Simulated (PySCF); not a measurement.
Gas-phase reaction: NH2OH + C3H4 (allene) ⇌ CH3CN + CH3OH

Computed with PySCF (xtb for GFN2) and rigid-rotor harmonic-oscillator thermochemistry at 1 bar. Table values come from the NASA 1993 polynomials. † marks an energy on the PBE0/def2-TZVP geometry and frequencies; other levels use their own. MP2 and CCSD(T) freeze the core. 6-31G* has spherical d functions here. All species are closed-shell singlets. B3LYP is the form with VWN-RPA correlation. MP2 isn't extrapolated to the basis-set limit. CCSD(T) isn't extrapolated to the basis-set limit. The table's entry may be an old estimate for NH2OH, CH3CN (not checked at source).

| level | ΔH°(298 K), kJ |
|---|---|
| table | -277.4 |
| B3LYP/6-31G* | … |
| CCSD(T)/def2-TZVPP† | … |
| GFN2-xTB | -250.1 |
| MP2/def2-SVP† | -316.9 |
| PBE0/def2-SVP† | -265.6 |
| PBE0/def2-TZVP | … |
| r2SCAN/def2-TZVP† | -258.2 |
| LDA/def2-TZVP† | … |
| ωB97X-V/def2-TZVP† | -271.7 |

Q: Complete the blanks.

A: 
- B3LYP/6-31G*, ΔH°(298 K), kJ: -277.0
- CCSD(T)/def2-TZVPP†, ΔH°(298 K), kJ: -278.6
- PBE0/def2-TZVP, ΔH°(298 K), kJ: -258.6
- LDA/def2-TZVP†, ΔH°(298 K), kJ: -234.8
